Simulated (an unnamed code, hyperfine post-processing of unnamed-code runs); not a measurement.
# SrNi2P2H4O10: working out a paramagnetic 31P shift

A spin-polarised calculation (DFT, PBEsol+U, plane-wave PAW, default files (PAW set soft_2), collinear spin, scalar-relativistic; the unnamed code) with all Ni moments parallel (S = 1 each) puts a spin density ρ↑ − ρ↓ of 0.1423 e/Å³, counted along the moments, at one P nucleus (4 Ni through links of 126 to 130° (4)). Take g = 2, spin-only moments and Θ = 0 K (a pure Curie law); γ/2π of 31P is 17.2515 MHz/T.

**Task.** Find the contact field, the hyperfine constant and the contact shift at 320 K and 400 K, supposing that the crystal is a paramagnet with these local moments at both.

1. A spin density ρ_s carries a moment density μB ρ_s, and the contact field is B_c = (2μ₀/3) μB ρ_s. For 1 e/Å³ that is 7.769 T, so B_c = 1.106 T.

2. With H = A S·I summed over the ions, A = γB_c/(2πS) = 17.2515 × 1.106 / 1 = 19.1 MHz.

3. In a field B0 the paramagnet reaches only a fraction of saturation, M/M_sat = g μB (S + 1) B0 / [3 k_B (T − Θ)]. At 320 K this is 2.7988e-03 per tesla, or 2.63 % at 9.4 T.

4. The shift is that fraction of B_c over B0, so B0 drops out: δ = 1.106 × 2.7988e-03 × 10⁶ = 3100 ppm at 320 K.

5. At 400 K it scales by (320 − Θ)/(400 − Θ) = 0.800, to 2480 ppm.

6. The sign says that the spin at the nucleus is parallel to the Ni moments, as where half-filled orbitals delocalise onto the site. Over this level and the 2 others of the session's ladder with the same moment and an open gap (any hybrids aside), the field runs from 1.05 to 1.17 T. Orbital and pseudocontact parts are not included.

Wall times in the study that this comes from, which may hold more runs than are used here (unnamed code, SrNi2P2H4O10, 19 atoms, cutoff 420 eV), all on 4 threads of Arm Neoverse V1, shared host:

| run | level | k-mesh | runs | wall time |
| --- | --- | --- | --- | --- |
| relaxation of atoms and fields at the nuclei | PBEsol+U, spin-polarised | 4×4×3 | 1 | 1.7 min |
| SCF and fields at the nuclei | PBEsol+U, spin-polarised | 5×5×4 | 2 | 44 to 70 s each |
| SCF and fields at the nuclei | PBEsol, spin-polarised | 5×5×4 | 1 | 36 s |
| SCF and fields at the nuclei | LDA+U, spin-polarised | 5×5×4 | 1 | 37 s |
| SCF and fields at the nuclei (altered settings) | PBEsol+U, spin-polarised | 5×5×4 | 1 | 36 s |

[Hosts, paths, dates, database ids (printed as entryN), source tags and the programs' standing remarks are cut or masked in the printed files.]
